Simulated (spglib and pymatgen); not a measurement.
Simulated powder pattern, Co Kα, λ = 1.79026 Å (kinematic, ideal powder, no thermal factors, no anomalous dispersion; the 14 strongest lines at most, above 1 %, up to 2θ = 90°):

```tsv
2θ (°)	I/Imax (%)
3.89	42
7.79	20
11.70	72
27.52	18
29.97	100
37.15	88
37.89	69
40.12	25
47.47	28
54.66	31
56.07	20
61.73	21
63.59	28
67.95	32
```

### Question
Which structure gives this pattern?
A. Sr3Bi(ClO)3, Pnma (No. 62), a = 6.7614 Å, b = 11.5780 Å, c = 11.9425 Å, α = β = γ = 90.00°
B. Ca5Bi6(Cl3O2)4, Immm (No. 71), a = 5.5701 Å, b = 11.2094 Å, c = 22.1981 Å, α = β = γ = 90.00°
C. CdBi12(Cl7O6)2, Cmmm (No. 65), a = 5.5147 Å, b = 52.6819 Å, c = 5.5144 Å, α = β = γ = 90.00°
D. Bi2BrClO2, P4mm (No. 99), a = b = 3.9474 Å, c = 7.8488 Å, α = β = γ = 90.00°

### Answer
C, CdBi12(Cl7O6)2, Cmmm (No. 65), a = 5.5147 Å, b = 52.6819 Å, c = 5.5144 Å, α = β = γ = 90.00°

Other candidates: Sr3Bi(ClO)3, DFT-relaxed, Materials Project mp-558642; Ca5Bi6(Cl3O2)4, DFT-relaxed, Materials Project mp-1227157; Bi2BrClO2, DFT-relaxed, Materials Project mp-1227332.

The structure is the DFT-relaxed one (GGA, GGA+U or r2SCAN) of Materials Project entry mp-1226996. Analysis: spglib and pymatgen, 0.01 Å.
